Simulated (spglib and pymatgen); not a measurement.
```yaml
crystal:
  lattice:
    - [1.38463, 0.79942, 5.34983]
    - [-1.38463, 0.79942, 5.34983]
    - [0.00000, -1.59884, 5.34983]
  atoms:
    - { symbol: Li, position: [0.50000, 0.50000, 0.50000] }
    - { symbol: Mo, position: [0.00000, 0.00000, 0.00000] }
    - { symbol: O, position: [0.24639, 0.24639, 0.24639] }
    - { symbol: O, position: [0.75361, 0.75361, 0.75361] }
```

Problem. Give the reciprocal lattice vectors (with 2π) and the volume of the Brillouin zone.

Solution. rows in 1/Å:
```
 2.2689   1.3099   0.3915
-2.2689   1.3099   0.3915
 0.0000  -2.6199   0.3915
```

Zone volume 6.981 Å⁻³.

Problem. How many irreducible k-points remain of a Γ-centred 9×9×9 mesh, with time reversal?

Solution. 85 of 729.

Coordinates from mp-19338 of the Materials Project (computed, not measured). Analysis: spglib and pymatgen, 0.01 Å.
